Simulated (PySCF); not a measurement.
Computed shifts of a molecule C3H7BO2, PBE/pcSseg-1 (PySCF), GIAO, gas phase, equivalent atoms averaged, in ppm (number of nuclei): ¹³C: 190.1 (1), 17.7 (2). ¹H: 6.11 (1), 1.54 (6). References: ¹³C against TMS (σ = 182.0 ppm); ¹¹B against BF3 (σ = 83.9 ppm); ¹⁷O against H2O (σ = 334.3 ppm); ¹H against TMS (σ = 31.49 ppm), references at their B3LYP-D3(BJ)/def2-TZVP geometries, non-relativistic. Geometry: B3LYP-D3(BJ)/def2-SVP. One conformer was computed; it need not be the lowest.

Question: Pick the molecule that these values belong to.
A) CB1COCO1
B) C[C@H]1OCB1O
C) OB1CC[C@@H]1O
D) CB(C)C(=O)O

Answer: D, CB(C)C(=O)O
